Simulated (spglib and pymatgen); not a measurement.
```cif
data_CeLaPd6
_chemical_formula_sum 'La1 Ce1 Pd6'
_space_group_name_H-M_alt 'P4/mmm'
_space_group_IT_number 123
_space_group_name_Hall '-P 4 2'
_cell_length_a 4.17095
_cell_length_b 4.17095
_cell_length_c 8.31651
_cell_angle_alpha 90.000
_cell_angle_beta 90.000
_cell_angle_gamma 90.000
loop_
_atom_site_label
_atom_site_type_symbol
_atom_site_symmetry_multiplicity
_atom_site_Wyckoff_symbol
_atom_site_fract_x
_atom_site_fract_y
_atom_site_fract_z
_atom_site_occupancy
La1 La 1 b 0.00000 0.00000 0.50000 1
Ce1 Ce 1 a 0.00000 0.00000 0.00000 1
Pd1 Pd 1 c 0.50000 0.50000 0.00000 1
Pd2 Pd 1 d 0.50000 0.50000 0.50000 1
Pd3 Pd 4 i 0.00000 0.50000 0.24156 1
```

Problem. How many optical modes are there at Γ, of which symmetry, and which show in IR and Raman spectra?

Solution. Point group 4/mmm, 8 atoms in the primitive cell, 24 modes. Γ = A1g + B1g + 2Eg + 5A2u + B2u + 6Eu. Acoustic: A2u + Eu. IR active: 4A2u + 5Eu. Raman active: A1g + B1g + 2Eg. Silent: B2u. (Labels as in phonopy's character tables, standard setting.)

Structure: Materials Project mp-1222905, relaxed with DFT. Worked out with spglib and pymatgen to 0.01 Å.
